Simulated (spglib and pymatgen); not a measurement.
CsDySiS4 structure problem

The cell below is in an arbitrary setting: basis, origin, orientation and order of atoms are not standard.

```cif
data_Cs4Dy4S16Si4
_chemical_formula_sum 'Cs4 Dy4 S16 Si4'
_space_group_name_H-M_alt 'P 1'
_space_group_IT_number 1
_cell_length_a 20.30125
_cell_length_b 9.30288
_cell_length_c 19.26403
_cell_angle_alpha 75.290
_cell_angle_beta 161.606
_cell_angle_gamma 91.355
loop_
_space_group_symop_operation_xyz
  'x, y, z'
loop_
_atom_site_label
_atom_site_type_symbol
_atom_site_fract_x
_atom_site_fract_y
_atom_site_fract_z
_atom_site_occupancy
Cs1 Cs 0.09342 0.05806 0.64673 1
Cs2 Cs 0.10952 0.54510 0.16283 1
Cs3 Cs 0.16270 0.99192 0.28215 1
Cs4 Cs 0.17252 0.47896 0.79197 1
Dy1 Dy 0.67728 0.26765 0.53502 1
Dy2 Dy 0.17556 0.26937 0.49058 1
Dy3 Dy 0.55080 0.81037 0.36582 1
Dy4 Dy 0.13452 0.72665 0.49226 1
S1 S 0.73198 0.31616 0.09772 1
S2 S 0.11695 0.43147 0.54467 1
S3 S 0.69113 0.90858 0.37638 1
S4 S 0.38308 0.87488 0.69010 1
S5 S 0.32728 0.22086 0.13430 1
S6 S 0.09582 0.66214 0.96156 1
S7 S 0.77569 0.43070 0.96094 1
S8 S 0.46255 0.62225 0.19789 1
S9 S 0.10445 0.61685 0.33979 1
S10 S 0.83481 0.42287 0.76253 1
S11 S 0.30113 0.92017 0.23855 1
S12 S 0.64353 0.11415 0.88857 1
S13 S 0.47127 0.62844 0.95878 1
S14 S 0.60007 0.10632 0.58758 1
S15 S 0.94287 0.10555 0.68791 1
S16 S 0.67003 0.91477 0.10745 1
Si1 Si 0.65665 0.70552 0.07336 1
Si2 Si 0.57775 0.36618 0.83380 1
Si3 Si 0.27309 0.17084 0.18980 1
Si4 Si 0.03067 0.83150 0.78672 1
```

Question: Determine the space group and list the independent atoms.

Answer: Orthorhombic, point group 222, Pearson symbol oP28; the primitive cell holds 28 atoms. Sites, in one of the equivalent choices of origin:

Space group P2₁2₁2₁ (No. 19); a = 6.406 Å, b = 6.746 Å, c = 18.044 Å, α = 90.00°, β = 90.00°, γ = 90.00°

```
atom  site  symmetry       x       y       z
----  ----  --------  ------  ------  ------
Cs      4a         1  0.0016  0.0065  0.0331
Dy      4a         1  0.2919  0.4795  0.2286
Si      4a         1  0.2091  0.0173  0.3303
S       4a         1  0.0533  0.5111  0.0989
S       4a         1  0.1049  0.0770  0.2206
S       4a         1  0.4317  0.2473  0.3510
S       4a         1  0.6046  0.2543  0.1587
```

Structure: Materials Project mp-1193064, relaxed with DFT. (spglib and pymatgen; tolerance 0.01 Å.)
